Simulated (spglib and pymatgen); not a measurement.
```
CELL_PARAMETERS angstrom
      2.64093     1.52474     4.58622
     -2.64093     1.52474     4.58622
      0.00000    -3.04948     4.58622
ATOMIC_POSITIONS crystal
  Li 0.78459 0.78459 0.78459
  Nb 0.51566 0.51566 0.51566
  W  0.01412 0.01412 0.01412
  O  0.84306 0.24072 0.67376
  O  0.24072 0.67376 0.84306
  O  0.67376 0.84306 0.24072
  O  0.36511 0.13145 0.75851
  O  0.13145 0.75851 0.36511
  O  0.75851 0.36511 0.13145
```

Problem. Compute the reciprocal basis b1, b2, b3 (a_i·b_j = 2π δ_ij).

Solution. rows in 1/Å:
```
 1.1896   0.6868   0.4567
-1.1896   0.6868   0.4567
 0.0000  -1.3736   0.4567
```

Zone volume 2.239 Å⁻³.

Problem. How many irreducible k-points remain of a Γ-centred 10×10×10 mesh, with time reversal?

Solution. 172 of 1000.

Coordinates from mp-1222358 of the Materials Project (computed, not measured). By spglib and pymatgen, symprec 0.01 Å.
